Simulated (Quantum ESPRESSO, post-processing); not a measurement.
# AlN/SiC(110) interfaces, stepped through the in-plane cubic lattice constant, part 5 of 10

What law, if any, do the results for AlN/SiC(110) interfaces follow against the in-plane cubic lattice constant?

Quantum ESPRESSO 7.5; plane-wave DFT, PBE, GBRV ultrasoft pseudopotentials.

So far. Step 5 (Relaxing cell and ions, 4.34 Å):  The last row is no step: it is a fresh SCF in the final cell with a new plane-wave basis, +0 meV from the row before.

The structure was built from a prototype and need not be the compound's stable phase.

## Step 8: SCF with pw.x, 4.34 Å

The self-consistent run of this member.

System of this step: AlN/SiC(110) superlattice, 6 + 6 layers, a = 4.34 Å in the plane. The cell holds 24 atoms: 6 Al, 6 N, 6 Si and 6 C. Cell: a = 4.340 Å, b = 3.069 Å, c = 18.748 Å, α = 90.0°, β = 90.0°, γ = 90.0°. The structure's axis is c.

The input, m0.scf.in:

```
&control
  prefix = 'm0.scf'
  outdir = './out'
  pseudo_dir = './pseudo'
  calculation = 'scf'
  tprnfor = .true.
/
&system
  ibrav = 0
  nat = 24
  ntyp = 4
  ecutwfc = 40
  ecutrho = 200
  occupations = 'smearing'
  smearing = 'fd'
  degauss = 0.002
/
&electrons
  conv_thr = 1e-08
  mixing_beta = 0.4
  electron_maxstep = 160
  mixing_mode = 'TF'
  mixing_ndim = 12
/
ATOMIC_SPECIES
  Al  26.9815  al_pbe_v1.uspp.F.UPF
  N   14.0070  n_pbe_v1.2.uspp.F.UPF
  Si  28.0850  si_pbe_v1.uspp.F.UPF
  C   12.0110  c_pbe_v1.2.uspp.F.UPF
CELL_PARAMETERS angstrom
  4.34000000000000 0.00000000000000 0.00000000000000
  0.00000000000000 3.06884343000000 0.00000000000000
  0.00000000000000 0.00000000000000 18.74779205700000
ATOMIC_POSITIONS crystal
  Al  -0.001701140400 0.000000000000 0.000000000000
  N   0.251700439000 0.500000000000 0.000000000000
  Al  0.498300158700 0.500000000000 0.083766855250
  N   0.751700542700 0.000000000000 0.083766855250
  Al  -0.001701140400 0.000000000000 0.167533710500
  N   0.251700439000 0.500000000000 0.167533710500
  Al  0.498300158700 0.500000000000 0.251300565751
  N   0.751700542700 0.000000000000 0.251300565751
  Al  -0.001701140400 0.000000000000 0.335067421001
  N   0.251700439000 0.500000000000 0.335067421001
  Al  0.498300158700 0.500000000000 0.418834276251
  N   0.751700542700 0.000000000000 0.418834276251
  Si  -0.000614616300 0.000000000000 0.502601131501
  C   0.250614043000 0.500000000000 0.502601131501
  Si  0.499385464500 0.500000000000 0.585500942918
  C   0.750615108800 0.000000000000 0.585500942918
  Si  -0.000614616300 0.000000000000 0.668400754334
  C   0.250614043000 0.500000000000 0.668400754334
  Si  0.499385464500 0.500000000000 0.751300565751
  C   0.750615108800 0.000000000000 0.751300565751
  Si  -0.000614616300 0.000000000000 0.834200377167
  C   0.250614043000 0.500000000000 0.834200377167
  Si  0.499385464500 0.500000000000 0.917100188584
  C   0.750615108800 0.000000000000 0.917100188584
K_POINTS automatic
  4 6 1 0 0 0
```

Run with:

```bash
> OMP_NUM_THREADS=1 mpirun -n 4 pw.x -nk 2 -in m0.scf.in > m0.scf.out
```

What it wrote:

```text
[banner, memory and clock lines left out]
Program PWSCF v.7.5 starts

          URL

     Message from routine setup:
     using ibrav=0 with symmetry is DISCOURAGED, use correct ibrav instead

     bravais-lattice index     =            0
     lattice parameter (alat)  =       8.2014  a.u.
     unit-cell volume          =    1685.0438 (a.u.)^3
     number of atoms/cell      =           24
     number of atomic types    =            4
     number of electrons       =        96.00
     number of Kohn-Sham states=           58
     kinetic-energy cutoff     =      40.0000  Ry
     charge density cutoff     =     200.0000  Ry
     scf convergence threshold =      1.0E-08
     mixing beta               =       0.4000
     number of iterations used =           12  TF        mixing
     Exchange-correlation= SLA  PW   PBE  PBE
                           (   1   4   3   4   0   0   0)

     celldm(1)=   8.201411  celldm(2)=   0.000000  celldm(3)=   0.000000
     celldm(4)=   0.000000  celldm(5)=   0.000000  celldm(6)=   0.000000

     crystal axes: (cart. coord. in units of alat)
               a(1) = (   1.000000   0.000000   0.000000 )
               a(2) = (   0.000000   0.707107   0.000000 )
               a(3) = (   0.000000   0.000000   4.319768 )

     reciprocal axes: (cart. coord. in units 2 pi/alat)
               b(1) = (  1.000000  0.000000  0.000000 )
               b(2) = (  0.000000  1.414214  0.000000 )
               b(3) = (  0.000000  0.000000  0.231494 )

     PseudoPot. # 1 for Al read from file:
     ./pseudo/al_pbe_v1.uspp.F.UPF
     Pseudo is Ultrasoft + core correction, Zval =  3.0
     Generated by new atomic code, or converted to UPF format
     Using radial grid of  893 points,  3 beta functions with:
                l(1) =   0
                l(2) =   1
                l(3) =   2
     Q(r) pseudized with  8 coefficients,  rinner =    0.900   0.900   0.900
                                                       0.900   0.900

     PseudoPot. # 2 for N  read from file:
     ./pseudo/n_pbe_v1.2.uspp.F.UPF
     Pseudo is Ultrasoft + core correction, Zval =  5.0
     Generated by new atomic code, or converted to UPF format
     Using radial grid of  729 points,  4 beta functions with:
                l(1) =   0
                l(2) =   0
                l(3) =   1
                l(4) =   1
     Q(r) pseudized with  8 coefficients,  rinner =    0.900   0.900   0.900

     PseudoPot. # 3 for Si read from file:
     ./pseudo/si_pbe_v1.uspp.F.UPF
     Pseudo is Ultrasoft + core correction, Zval =  4.0
     Generated by new atomic code, or converted to UPF format
     Using radial grid of  899 points,  6 beta functions with:
                l(1) =   0
                l(2) =   0
                l(3) =   1
                l(4) =   1
                l(5) =   2
                l(6) =   2
     Q(r) pseudized with  8 coefficients,  rinner =    0.900   0.900   0.900
                                                       0.900   0.900

     PseudoPot. # 4 for C  read from file:
     ./pseudo/c_pbe_v1.2.uspp.F.UPF
     Pseudo is Ultrasoft + core correction, Zval =  4.0
     Generated by new atomic code, or converted to UPF format
     Using radial grid of  721 points,  4 beta functions with:
                l(1) =   0
                l(2) =   0
                l(3) =   1
                l(4) =   1
     Q(r) pseudized with  8 coefficients,  rinner =    1.100   1.100   1.100

     atomic species   valence    mass     pseudopotential
     Al                3.00    26.98150     Al( 1.00)
     N                 5.00    14.00700     N ( 1.00)
     Si                4.00    28.08500     Si( 1.00)
     C                 4.00    12.01100     C ( 1.00)

      2 Sym. Ops. (no inversion) found

   Cartesian axes

     site n.     atom                  positions (alat units)
         1        Al     tau(   1) = (  -0.0017011   0.0000000   0.0000000  )
         2        N      tau(   2) = (   0.2517004   0.3535534   0.0000000  )
         3        Al     tau(   3) = (   0.4983002   0.3535534   0.3618534  )
         4        N      tau(   4) = (   0.7517005   0.0000000   0.3618534  )
         5        Al     tau(   5) = (  -0.0017011   0.0000000   0.7237067  )
         6        N      tau(   6) = (   0.2517004   0.3535534   0.7237067  )
         7        Al     tau(   7) = (   0.4983002   0.3535534   1.0855601  )
         8        N      tau(   8) = (   0.7517005   0.0000000   1.0855601  )
         9        Al     tau(   9) = (  -0.0017011   0.0000000   1.4474134  )
        10        N      tau(  10) = (   0.2517004   0.3535534   1.4474134  )
        11        Al     tau(  11) = (   0.4983002   0.3535534   1.8092668  )
        12        N      tau(  12) = (   0.7517005   0.0000000   1.8092668  )
        13        Si     tau(  13) = (  -0.0006146   0.0000000   2.1711202  )
        14        C      tau(  14) = (   0.2506140   0.3535534   2.1711202  )
        15        Si     tau(  15) = (   0.4993855   0.3535534   2.5292281  )
        16        C      tau(  16) = (   0.7506151   0.0000000   2.5292281  )
        17        Si     tau(  17) = (  -0.0006146   0.0000000   2.8873360  )
        18        C      tau(  18) = (   0.2506140   0.3535534   2.8873360  )
        19        Si     tau(  19) = (   0.4993855   0.3535534   3.2454440  )
        20        C      tau(  20) = (   0.7506151   0.0000000   3.2454440  )
        21        Si     tau(  21) = (  -0.0006146   0.0000000   3.6035519  )
        22        C      tau(  22) = (   0.2506140   0.3535534   3.6035519  )
        23        Si     tau(  23) = (   0.4993855   0.3535534   3.9616598  )
        24        C      tau(  24) = (   0.7506151   0.0000000   3.9616598  )

     number of k points=    12  Fermi-Dirac smearing, width (Ry)=  0.0020
                       cart. coord. in units 2pi/alat
        k(    1) = (   0.0000000   0.0000000   0.0000000), wk =   0.0833333
        k(    2) = (   0.0000000   0.2357023   0.0000000), wk =   0.1666667
        k(    3) = (   0.0000000   0.4714045   0.0000000), wk =   0.1666667
        k(    4) = (   0.0000000  -0.7071068   0.0000000), wk =   0.0833333
        k(    5) = (   0.2500000   0.0000000   0.0000000), wk =   0.1666667
        k(    6) = (   0.2500000   0.2357023   0.0000000), wk =   0.3333333
        k(    7) = (   0.2500000   0.4714045   0.0000000), wk =   0.3333333
        k(    8) = (   0.2500000  -0.7071068   0.0000000), wk =   0.1666667
        k(    9) = (  -0.5000000   0.0000000   0.0000000), wk =   0.0833333
        k(   10) = (  -0.5000000   0.2357023   0.0000000), wk =   0.1666667
[...]
-2.4686  -2.4592  -1.6707  -1.6560   1.4177   1.4183   2.3077   2.3099
     2.7087   2.7116   2.9406   2.9469   3.0581   3.0610   3.2273   3.2450
     4.6680   4.6991   4.9372   4.9497   5.1259   5.1289   5.3157   5.3317
     5.4037   5.4091   5.4838   5.4838   5.5594   5.5598   5.7646   5.7696
     5.8817   5.8940   6.1847   6.1861   6.4792   6.4911   7.5324   7.5383
    10.4700  10.4710  11.5133  11.5163  11.5992  11.6012  13.6458  13.6595
    13.7396  13.7428

          k = 0.2500 0.0000 0.0000 (  7177 PWs)   bands (ev):

    -7.2118  -6.9492  -6.4776  -5.8374  -5.6861  -5.3592  -5.3389  -4.7868
    -3.6770  -2.8401  -2.6648  -2.5034   1.1772   1.3967   1.8205   2.0800
     2.7369   2.7670   3.1518   3.2365   3.3468   5.0007   5.0492   5.1279
     5.3740   5.4386   5.4685   5.8023   5.9478   6.0982   6.2708   6.3194
     6.3377   6.5852   6.7697   6.9229   7.0585   7.1128   7.1586   7.2129
     7.5442   7.6012   7.6706   8.1637   8.3105   8.3336   8.3504   8.4469
    11.2212  12.2204  12.3371  13.0827  13.6292  13.7696  13.9067  14.2873
    14.5442  15.0811

          k = 0.2500 0.2357 0.0000 (  7158 PWs)   bands (ev):

    -6.9580  -6.7103  -6.2543  -5.6556  -5.3641  -5.2348  -5.2191  -4.4750
    -3.3689  -2.5761  -2.3824  -2.2386   1.4408   1.6624   2.0663   2.3210
     2.7121   2.8650   3.0082   3.3431   3.4615   4.5237   4.6163   4.7169
     4.8027   4.9169   5.1268   5.2830   5.6171   5.6919   5.7761   5.8001
     5.8870   6.0726   6.2001   6.2651   6.4339   6.4487   6.7267   6.7767
     6.8148   6.9126   7.0510   7.1527   7.6663   7.6886   8.3880   8.5573
    12.1149  13.1862  13.3232  13.5650  13.7755  13.9003  14.0257  14.1760
    14.2891  14.4012

          k = 0.2500 0.4714 0.0000 (  7217 PWs)   bands (ev):

    -6.2994  -6.1146  -5.7342  -5.2836  -5.0949  -5.0309  -4.3481  -3.5606
    -2.5094  -2.1213  -1.7174  -1.6791   1.3080   1.5931   1.7414   2.2796
     2.4299   2.8840   3.0060   3.1251   3.2497   3.3483   3.3849   3.4054
     3.5860   3.6823   4.4218   4.4521   4.5720   4.6447   5.3112   5.3861
     5.4011   5.8710   5.9859   6.0517   6.0646   6.1523   6.2933   6.3322
     6.4081   6.4923   6.5599   6.8279   7.1649   7.2170   7.8060   7.9621
    12.2924  12.3022  12.8292  12.8411  13.1203  13.1507  13.4369  13.9552
    14.0968  14.1293

          k = 0.2500-0.7071 0.0000 (  7210 PWs)   bands (ev):

    -5.7351  -5.6889  -5.3460  -5.3415  -5.0208  -5.0198  -2.9124  -2.9092
    -2.2638  -2.2547  -1.5191  -1.5045   1.4318   1.4441   1.6170   1.6177
     1.7568   1.7595   2.2976   2.3032   2.6422   2.6452   2.8250   2.8325
     4.3122   4.3273   4.4562   4.4653   4.9822   4.9849   5.0360   5.0364
     5.5779   5.5858   5.6813   5.6858   6.0335   6.0341   6.0662   6.0678
     6.3575   6.3591   6.5921   6.5930   6.8733   6.8813   7.6180   7.6241
    11.9684  11.9698  12.3267  12.3330  12.3842  12.3853  13.7152  13.7250
    13.8673  13.8684

          k =-0.5000 0.0000 0.0000 (  7200 PWs)   bands (ev):

    -6.5738  -6.5315  -6.1841  -6.1781  -5.7776  -5.7761  -4.5842  -4.5809
    -3.9225  -3.9131  -3.1794  -3.1682   0.7604   0.7623   1.8886   1.8894
     2.0574   2.0584   3.7559   3.7570   3.8712   3.8738   5.1480   5.1539
     6.2545   6.2644   6.4159   6.4498   6.5413   6.5475   6.6688   6.6716
     6.8196   6.8202   6.8789   6.8797   7.1804   7.1847   7.2240   7.2260
     7.5581   7.5643   7.5841   7.5893   7.8595   7.8689   7.9249   7.9371
    13.0744  13.0866  13.9326  13.9382  13.9689  13.9713  14.5159  14.5179
    14.7218  14.7274

          k =-0.5000 0.2357 0.0000 (  7198 PWs)   bands (ev):

    -6.3778  -6.3348  -5.9903  -5.9846  -5.6015  -5.6000  -4.2561  -4.2528
    -3.6022  -3.5928  -2.8688  -2.8573   1.0788   1.0807   2.1512   2.1527
     2.3285   2.3295   3.5468   3.5495   3.7323   3.7342   4.1804   4.1817
     5.3800   5.3938   5.4535   5.4612   5.7254   5.7323   5.7542   5.7558
     6.2126   6.2171   6.5342   6.5391   6.7112   6.7182   6.8443   6.8464
     7.0668   7.0771   7.5952   7.6017   7.7410   7.7432   7.9900   8.0017
    13.6856  13.7091  14.5276  14.5372  14.7475  14.7515  14.8267  14.8274
    15.1468  15.1544

          k =-0.5000 0.4714 0.0000 (  7200 PWs)   bands (ev):

    -5.9301  -5.8850  -5.5458  -5.5409  -5.2046  -5.2035  -3.3622  -3.3589
    -2.7319  -2.7227  -2.0310  -2.0183   1.7723   1.7808   1.9239   1.9280
     2.1339   2.1428   2.4236   2.4298   2.7463   2.7539   2.8973   2.9075
     3.9169   3.9269   4.0854   4.0877   4.4311   4.4378   5.4495   5.4543
     5.5659   5.5676   5.7854   5.7872   6.4941   6.4973   6.5802   6.5824
     6.8510   6.8561   7.1509   7.1543   7.5491   7.5519   7.8738   7.8811
    13.8268  13.8432  14.0078  14.0170  14.1715  14.1736  14.4114  14.4197
    15.0849  15.0863

          k =-0.5000-0.7071 0.0000 (  7168 PWs)   bands (ev):

    -5.6682  -5.6216  -5.2836  -5.2794  -4.9763  -4.9754  -2.6110  -2.6079
    -2.0037  -1.9951  -1.3383  -1.3239   0.5812   0.5839   0.9990   1.0061
     1.4666   1.4674   1.9338   1.9344   2.4198   2.4310   3.0994   3.1036
     3.8309   3.8464   4.2349   4.2378   4.4126   4.4139   4.5850   4.5855
     5.5899   5.5997   5.7160   5.7190   6.0254   6.0285   6.2306   6.2371
     6.7554   6.7582   6.9641   6.9674   7.5382   7.5401   7.7854   7.7911
    13.6250  13.6304  13.8267  13.8519  14.1247  14.1362  14.2105  14.2164
    14.8427  14.8445

     the Fermi energy is     9.6255 ev

!    total energy              =    -288.92779990 Ry
     estimated scf accuracy    <          7.0E-09 Ry
     smearing contrib. (-TS)   =      -0.00000000 Ry
     internal energy E=F+TS    =    -288.92779990 Ry

     The total energy is F=E-TS. E is the sum of the following terms:
     one-electron contribution =      27.10063151 Ry
     hartree contribution      =      48.08371318 Ry
     xc contribution           =    -108.10392332 Ry
     ewald contribution        =    -256.00822126 Ry

     convergence has been achieved in  20 iterations

     Forces acting on atoms (cartesian axes, Ry/au):

     atom    1 type  1   force =     0.01085612    0.00000000    0.02684416
     atom    2 type  2   force =     0.04242523    0.00000000   -0.02624789
     atom    3 type  1   force =     0.00930287    0.00000000    0.00333655
     atom    4 type  2   force =     0.00380417    0.00000000    0.01013661
     atom    5 type  1   force =    -0.00186633    0.00000000   -0.00022000
     atom    6 type  2   force =    -0.00017434    0.00000000   -0.00353003
     atom    7 type  1   force =    -0.00168243    0.00000000    0.00045563
     atom    8 type  2   force =    -0.00016895    0.00000000    0.00332688
     atom    9 type  1   force =     0.00905335    0.00000000   -0.00214508
     atom   10 type  2   force =     0.00370439    0.00000000   -0.00963058
     atom   11 type  1   force =     0.00793069    0.00000000   -0.01990969
     atom   12 type  2   force =     0.04295590    0.00000000    0.03008385
     atom   13 type  3   force =     0.00253912    0.00000000   -0.01515120
     atom   14 type  4   force =    -0.04989822    0.00000000    0.02957805
     atom   15 type  3   force =    -0.00939295    0.00000000   -0.00369784
     atom   16 type  4   force =    -0.00785883    0.00000000   -0.01220299
     atom   17 type  3   force =     0.00267121    0.00000000    0.00096319
     atom   18 type  4   force =     0.00025735    0.00000000    0.00462274
     atom   19 type  3   force =     0.00237192    0.00000000   -0.00098294
     atom   20 type  4   force =     0.00024880    0.00000000   -0.00471778
     atom   21 type  3   force =    -0.00929682    0.00000000    0.00293351
     atom   22 type  4   force =    -0.00740473    0.00000000    0.01164557
     atom   23 type  3   force =     0.00303897    0.00000000    0.01124643
     atom   24 type  4   force =    -0.05341647    0.00000000   -0.03673714

     Total force =     0.124783     Total SCF correction =     0.000115

     XML data file, charge density, pseudopotentials, collected wavefunctions

                                        0.00s GPU  (     469 calls)
```

The job ended after 98 s (4 MPI ranks of Intel Xeon at 2.70GHz, shared host; peak memory 0.72 GiB).

Read from the output:

- free energy: -3931.0630 eV
- Fermi energy: 9.626 eV

## Step 9: Electrostatic potential, 4.34 Å

The input, m0.pot.in:

```
&inputpp
  prefix = 'm0.scf'
  outdir = './out'
  filplot = 'm0.pot.dat'
  plot_num = 11
/
```

Run with:

```bash
> OMP_NUM_THREADS=1 mpirun -n 4 pp.x -in m0.pot.in > m0.pot.out
```

What it wrote:

```text
[banner, memory and clock lines left out]
Program POST-PROC v.7.5 starts

          URL

     ./out/m0.scf.save/

     IMPORTANT: XC functional enforced from input :
     Exchange-correlation= PBE
                           (   1   4   3   4   0   0   0)
     Any further DFT definition will be discarded
     Please, verify this is what you really want

     Calling punch_plot, plot_num =  11
     Writing data to file  m0.pot.dat
     Message from routine chdens:
     namelist plot not found or invalid, exiting
```

Wall time 2.3 s (4 MPI ranks); peak memory 0.28 GiB; 7.5 s of CPU time.

The potential energy, planar mean oscillates, so the rows of the table below give means over windows of 1.52 Å about each position, cut where the curve ends. Its maxima inside the range that stand out by 2 % of the span (Å: eV): 0.8: -3.33, 2.3: -3.23, 4.0: -3.34, 5.5: -3.23, 7.0: -3.32, 8.7: -3.36, 10.2: -3.53, 11.7: -3.62, 13.4: -3.65, 14.9: -3.58, 16.4: -3.54, 18.0: -3.53. Its minima: 1.5: -12.7, 3.2: -12.7, 4.7: -12.7, 6.3: -12.7, 7.9: -12.6, 9.4: -12.7, 11.0: -12.6, 12.5: -12.7, 14.1: -12.7, 15.6: -12.6, 17.2: -12.7.

Electrostatic potential energy of an electron; zero at the Fermi level. Table of potential energy, planar mean by z; means over each step:

z (Å), potential energy, planar mean (eV) and a bar from the least value:
```
     0.76       -7.5 ##############################
     2.28       -7.5 ##############################
     3.80       -7.5 #############################
     5.32       -7.5 ############################
     6.84       -7.6 #########################
     8.36       -7.6 ######################
     9.88       -8.0 ##
    11.40       -8.0 ##
    12.92       -8.0 #
    14.44       -8.1 
    15.96       -8.1 #
    17.48       -8.1
```

## Step 10: The line-up

Bulk edges are hung on the mean potential of each side.

Read from the output:

| Quantity | Value |
| --- | --- |
| mean potential in the stack, first crystal | 1.991 eV |
| valence top over the bulk's mean potential, first crystal | 5.524 eV |
| conduction bottom over the bulk's mean potential, first crystal | 8.700 eV |
| slope of the running mean in the stack, first crystal | 9.31e-4 eV/Å |
| period along the stack, first crystal | 3.141 Å |
| mean potential in the stack, second crystal | 1.577 eV |
| valence top over the bulk's mean potential, second crystal | 7.403 eV |
| conduction bottom over the bulk's mean potential, second crystal | 8.679 eV |
| slope of the running mean in the stack, second crystal | 5.62e-5 eV/Å |
| period along the stack, second crystal | 3.108 Å |

[end of part 5 of 10]

[Logs are printed without paths, hosts, clocks, repeated set-up lines and the standing remarks that a program may print on its own settings, such as how far it seeks lower states.]

[Hosts, paths, dates, database ids (printed as entryN), source tags and the programs' standing remarks are cut or masked in the printed files.]

[Maps of the electrostatic potential energy from the unnamed code leave out the sawtooth potential of an applied field or a dipole correction, so their vacuum need not be flat; planar profiles and work functions include it.]
